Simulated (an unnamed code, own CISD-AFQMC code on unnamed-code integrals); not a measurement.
CH2, SMILES `[CH2]` (excited singlet) (charge 0, multiplicity 1). This singlet is an excited state, 0.39 eV above the relaxed triplet at the level composite: frozen-core CCSD(T) with HF/cc-pV5Z and the correlation energy extrapolated as X^-3 from cc-pVQZ and cc-pV5Z, plus full CI minus CCSD(T) in cc-pVDZ // PBE0-D3(BJ)/def2-TZVP (unnamed code).

Cartesian coordinates (Å):
SMILES: [CH2]
```xyz
3

C     -0.0015     0.4688     0.0000
H      0.8628    -0.2317     0.0000
H     -0.8614    -0.2371     0.0000
```
Charge 0, multiplicity 1.

Frozen-core correlation energies in cc-pVTZ at a geometry from PBE0-D3(BJ)/def2-TZVP, on an HF energy of -38.89216 Ha (<S^2> = 0.00, restricted and unstable towards unrestricted orbitals). Wave-function levels are from the unnamed code, the walk from an own CISD-AFQMC code on the unnamed code integrals (time step 0.005/Ha, trial state from CCSD amplitudes, largest double 0.12).

```tsv
level	correlation energy (mHa)
MP2	-138.8
CCSD	-164.4
CCSD(T)	-169.2
CCSDT(Q)	-170.2
```

What correlation energy does phaseless AFQMC give, and where does it lie among these levels?

-170.0 ± 0.1 mHa (one standard error). AFQMC minus each level: MP2 -31.2 mHa, CCSD -5.6 mHa, CCSD(T) -0.7 mHa, CCSDT(Q) +0.3 mHa.
